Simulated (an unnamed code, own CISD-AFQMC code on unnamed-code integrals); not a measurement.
CH, SMILES `[CH+]` (excited triplet) (charge 1, multiplicity 3). This triplet is an excited state, 1.21 eV above the relaxed singlet at the level composite: frozen-core CCSD(T) with HF/cc-pV5Z and the correlation energy extrapolated as X^-3 from cc-pVQZ and cc-pV5Z, plus full CI minus CCSD(T) in cc-pVDZ // B3LYP-D3(BJ)/def2-TZVP (unnamed code).

Cartesian coordinates (Å):
```xyz
2

C      0.5712     0.0000     0.0000
H     -0.5712     0.0000     0.0000
```
Charge +1, spin multiplicity 3.

Frozen-core correlation energies in cc-pVDZ at a geometry from B3LYP-D3(BJ)/def2-TZVP, on an HF energy of -37.89512 Ha (<S^2> = 2.00). Wave-function levels are from the unnamed code, the walk from an own CISD-AFQMC code on the unnamed code integrals (time step 0.005/Ha, trial state from CCSD amplitudes, largest double 0.08).

| level | correlation energy (mHa) |
|---|---|
| MP2 | -46.5 |
| CCSD | -63.8 |
| CCSD(T) | -64.7 |
| CCSDT(Q) | -65.0 |

Task: What correlation energy does phaseless AFQMC give, and where does it lie among these levels?

Result: -65.0 ± 0.0 mHa (one standard error). AFQMC minus each level: MP2 -18.5 mHa, CCSD -1.2 mHa, CCSD(T) -0.3 mHa, CCSDT(Q) +0.1 mHa.
